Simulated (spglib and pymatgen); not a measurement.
# YbGa2Ni in Cmcm

Space group Cmcm (No. 63); a = 4.094 Å, b = 9.551 Å, c = 6.955 Å, α = β = γ = 90.00°

| atom | site | symmetry | x | y | z |
|---|---|---|---|---|---|
| Yb | 4c | m2m | 0.0000 | 0.5670 | 0.2500 |
| Ga | 8f | m.. | 0.0000 | 0.1473 | 0.5541 |
| Ni | 4c | m2m | 0.0000 | 0.2880 | 0.2500 |

All Ga atoms are moved by 0.15 Å along [110], the rest is kept.

Q: Which space group has the crystal after this change?

A: Monoclinic, point group m (order 2, from 8), Pearson symbol mP8. Geometry alone; nothing is said of energy. Sites in one of the equivalent settings:

Space group Pm (No. 6); a = 4.0942 Å, b = 6.9554 Å, c = 5.1958 Å, α = 90.00°, β = 113.20°, γ = 90.00°

```
atom  site  symmetry       x       y       z
----  ----  --------  ------  ------  ------
Yb      1b         m  0.4330  0.5000  0.8659
Yb      1a         m  0.5670  0.0000  0.1341
Ga      2c         1  0.1473  0.3041  0.3235
Ga      2c         1  0.8527  0.1959  0.7342
Ni      1b         m  0.7120  0.5000  0.4239
Ni      1a         m  0.2880  0.0000  0.5761
```

The structure is the DFT-relaxed one (GGA, GGA+U or r2SCAN) of Materials Project entry mp-1078497. Worked out with spglib and pymatgen to 0.01 Å.
